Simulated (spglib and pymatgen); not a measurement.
## KSn₂Cl₅: a form to analyse

Space group I4/mcm (No. 140); a = b = 8.033 Å, c = 14.064 Å, α = β = γ = 90.00°

```tsv
atom	site	symmetry	x	y	z
K	4a	422	0.0000	0.0000	0.2500
Sn	8h	m.2m	0.3242	0.1758	0.0000
Cl	16l	..m	0.1702	0.3298	0.1348
Cl	4c	4/m..	0.0000	0.0000	0.0000
```

Problem. With the formal charges K +1, Sn +2, Cl -1, give the electrostatic site potentials and the Ewald energy per formula unit.

Solution. Ewald energy -54.32 eV per KSn2Cl5 (-5241 kJ/mol). Potentials: K (4a) -9.21 V, Sn (8h) -14.12 V, Cl (16l) 8.22 V, Cl (4c) 10.07 V (zero of potential: the cell average). This is the point-charge term alone, without repulsion, polarisation or covalency.

Structure: Materials Project mp-23539, relaxed with DFT. Analysis: spglib and pymatgen, 0.01 Å.
